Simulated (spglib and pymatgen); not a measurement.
An unreduced description of a crystal follows.

```xyz
22
Lattice="5.6726 8.8828 6.0722 5.6726 0.0000 3.0361 5.6726 17.7657 3.0361" Properties=species:S:1:pos:R:3 pbc="T T T"
C      7.3842    13.1248     5.7474
C     10.2205    13.1835     7.2654
C      6.3987     8.6834     4.2293
C      9.2350    17.6249     5.7474
Cu     8.3096    15.3749     6.9915
Cu    11.1459    10.9334     8.5096
K     13.0743    20.6921     8.8389
K      9.2176    10.0576     5.8028
K      6.3812    16.2507     4.2848
K      4.5653     5.6162     4.2848
O      7.6115    13.7939     4.7023
O      6.6066     7.3876     4.1951
O      7.1763    11.8290     5.7132
O      7.3837    13.6798     6.9317
O      6.3992     9.2384     5.4136
O      9.4429    18.9207     5.7132
O     14.6803    25.8387    10.7745
O     10.0126    14.4793     7.2313
O     11.8440    18.2353     9.2565
O      4.7752    12.5144     3.1842
O     10.2200    12.6285     8.4497
O      9.2355    17.0699     6.9317
```

Reduce this cell to its standard setting and name the space group.

Orthorhombic, point group mm2, Pearson symbol oF88; the primitive cell holds 22 atoms. Sites, in one of the equivalent choices of origin:

Space group Fdd2 (No. 43); a = 11.3453 Å, b = 17.7657 Å, c = 6.0722 Å, α = 90.00°, β = 90.00°, γ = 90.00°

```csv
atom,site,symmetry,x,y,z
K,16b,1,0.1700,0.0493,0.5540
Cu,8a,..2,0.2500,0.2500,0.2497
C,16b,1,0.1684,0.1233,0.0448
O,16b,1,0.1684,0.1546,0.2399
O,16b,1,0.1501,0.0504,0.0392
O,16b,1,0.0615,0.4110,0.1227
```

Coordinates from mp-542332 of the Materials Project (computed, not measured). Worked out with spglib and pymatgen to 0.01 Å.
